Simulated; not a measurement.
# Effort and miss along a sweep of basis.ecutwfc: ScMo2 (P1, 3 atoms in the cell)

```
CELL_PARAMETERS angstrom
     -1.79171     1.79171     4.38528
      1.79171    -1.79171     4.38528
      1.79171     1.79171    -4.38528
ATOMIC_POSITIONS crystal
  Sc 0.01706 0.99896 0.01987
  Mo 0.31373 0.33305 0.97979
  Mo 0.66922 0.66799 0.00034
```

Method: PBE (plane waves, PAW).

Base settings: basis.ecutwfc = 420 eV; kpoints.mp_grid.grid = 8 8 10; hamiltonian.xc = pbe; hamiltonian.pseudopotentials = {kind: paw} (the program's default PAW files); scf.occupations.method = fermi_dirac; scf.occupations.width = 0.136 eV.

Misses are taken against the tightest run, 840 eV, which need not be fully converged itself. The energy is the free energy per atom.

The count of work is k-points × plane waves × bands × iterations; it is no time, and leaves out set-up, grids and terms that scale otherwise. 

The program's pressure holds its estimate of the finite-basis (Pulay) stress, which hides part of the cutoff error; the uncorrected pressure shows it.

The starting cell was generated: these elements placed on a structure prototype, without a prior relaxation; it need not be a known phase or ordering of this composition. Its atoms were displaced at random. Spin polarisation is off. In the base run, with a pressure of about -10 GPa the cell is away from its equilibrium volume at this level. In the base run, forces exceed 1 eV/Å. The program's pressure includes its estimate of the finite-basis (Pulay) stress.

The runs (basis.ecutwfc): 170 eV | 210 eV | 250 eV | 295 eV | 335 eV | 380 eV | 420 eV | 485 eV | 545 eV | 630 eV | 735 eV | 840 eV.

**Question.** Which is the coarsest setting among those run that, with all tighter ones, holds the energy within 20 meV/atom of the reference, and what does it save?

**Answer.** 335 eV, off by 6.9 meV/atom; it needs 0.25 of the reference's count of work.

**Question.** Which is the coarsest setting among those run that, with all tighter ones, holds the energy within 0.5 meV/atom of the reference, and what does it save?

**Answer.** 485 eV, off by 0.29 meV/atom; it needs 0.45 of the reference's count of work.

**Question.** What does the step from 295 eV to 735 eV buy?

**Answer.** It takes the miss in the energy from 58 to 0.03 meV/atom, for 4.1 times the count of work.

```tsv
basis.ecutwfc	energy less reference (meV/atom)	pressure less reference (GPa)	largest difference in the force on any atom (eV/Å)	uncorrected pressure less reference (GPa)	count of work / reference
170 eV	9174.30	-0.98	0.827	-293.02	0.11
210 eV	2160.89	5.08	0.275	-94.69	0.12
250 eV	433.52	-0.66	0.055	-26.29	0.18
295 eV	58.09	-0.20	0.014	-4.98	0.21
335 eV	6.94	0.01	0.001	-0.69	0.25
380 eV	1.55	0.01	0.000	-0.03	0.30
420 eV	0.98	0.00	0.000	-0.03	0.35
485 eV	0.29	0.00	0.000	-0.01	0.45
545 eV	0.14	0.00	0.000	0.00	0.54
630 eV	0.07	0.00	0.000	0.00	0.67
735 eV	0.03	0.00	0.000	0.00	0.84
840 eV	0.00	0.00	0.000	0.00	1.0
```

Keys are those of the program.
